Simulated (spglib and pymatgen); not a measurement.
Simulated powder pattern, Fe Kα, λ = 1.93735 Å (kinematic, ideal powder, no thermal factors, no anomalous dispersion; the 14 strongest lines at most, above 1 %, up to 2θ = 90°):

| 2θ (°) | I/Imax (%) |
|---|---|
| 24.47 | 5.0 |
| 28.03 | 100 |
| 39.40 | 12 |
| 40.71 | 4.5 |
| 47.50 | 18 |
| 57.94 | 20 |
| 64.64 | 22 |
| 64.77 | 3.3 |
| 66.50 | 11 |
| 73.21 | 6.2 |
| 74.09 | 6.7 |
| 78.09 | 2.5 |
| 84.77 | 6.2 |
| 89.81 | 2.7 |

### Question
Which structure gives this pattern?
A. CaTiF6, R-3, hexagonal axes (No. 148), a = b = 5.5699 Å, c = 14.3129 Å, α = β = 90.00°, γ = 120.00°
B. CaFeF6, R-3, hexagonal axes (No. 148), a = b = 5.2486 Å, c = 14.1995 Å, α = β = 90.00°, γ = 120.00°
C. CaZrF6, Fm-3m (No. 225), a = b = c = 8.5367 Å, α = β = γ = 90.00°
D. TiNF, Pmmn, origin choice 1 (No. 59), a = 3.0620 Å, b = 3.9644 Å, c = 7.8708 Å, α = β = γ = 90.00°

### Answer
A, CaTiF6, R-3, hexagonal axes (No. 148), a = b = 5.5699 Å, c = 14.3129 Å, α = β = 90.00°, γ = 120.00°

Other candidates: CaFeF6, DFT-relaxed, Materials Project mp-1404740; CaZrF6, DFT-relaxed, Materials Project mp-1025456; TiNF, DFT-relaxed, Materials Project mp-1071956.

Coordinates from mp-1390902 of the Materials Project (computed, not measured). Analysis: spglib and pymatgen, 0.01 Å.
